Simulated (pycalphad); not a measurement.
## Phase fractions of Al-6.62Zn-2.55Sn (at.%)

Computed with pycalphad from the COST 507 light-alloy database (1999), at 1 atm. The database dates from 1999; later assessments differ in places, in temperatures and in the compounds included. Amounts are mole fractions of atoms.

```tsv
T (°C)	LIQUID	FCC_A1	HCP_ZN	BCT_A5
627	1.000	-	-	-
587	0.325	0.675	-	-
547	0.126	0.874	-	-
507	0.070	0.930	-	-
467	0.051	0.949	-	-
427	0.042	0.958	-	-
387	0.038	0.962	-	-
347	0.035	0.965	-	-
307	0.033	0.967	-	-
267	0.032	0.968	-	-
227	0.031	0.969	-	-
187	-	0.957	0.017	0.026
147	-	0.939	0.035	0.026
107	-	0.927	0.048	0.026
```

FCC_A1 is fcc; HCP_ZN is hcp (Zn); BCT_A5 is bct (Sn).
